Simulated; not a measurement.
**Functionals side by side, with their cost (level): Cs₂ZnFeC₆N₆ (P1, 16 atoms in the cell)**

Cell: a = 7.3909 Å, b = 7.3909 Å, c = 7.3909 Å, α = 60.00°, β = 60.00°, γ = 60.00°.

Program: an electronic-structure code, default PAW files made with PBE; each row names its functional.

Base settings: basis.ecutwfc = 420 eV; kpoints.mp_grid.grid = 2 2 2; hamiltonian.xc = hse06; hamiltonian.pseudopotentials = {kind: paw} (the program's default PAW files); scf.occupations.method = fixed.

Differences are taken from HSE06, a reference of convenience: it is no measurement, and no ranking of the functionals follows.

Core times come from one kind of shared machine and are given to one figure; runs under 30 s give none.

The starting cell comes from a database of computed structures (which also holds hypothetical and non-ambient phases and stackings), without a prior relaxation at this level. Its atoms were displaced at random from the sites of space group no. 225. In the base run, with a pressure of about -3 GPa the cell is away from its equilibrium volume at this level. In the base run, forces exceed 1 eV/Å.

| level | gap on the mesh less reference (eV) | largest difference in the force on any atom (eV/Å) | core time / reference (rough) |
|---|---|---|---|
| PBEsol | -1.702 | 2.142 | – |
| PBE0 | 0.769 | 0.063 | 1 |
| HSE06 | 0.000 | 0.000 | 1 |

PBEsol ran in under 30 s, against roughly 300 s for HSE06.

Keys are those of the program.
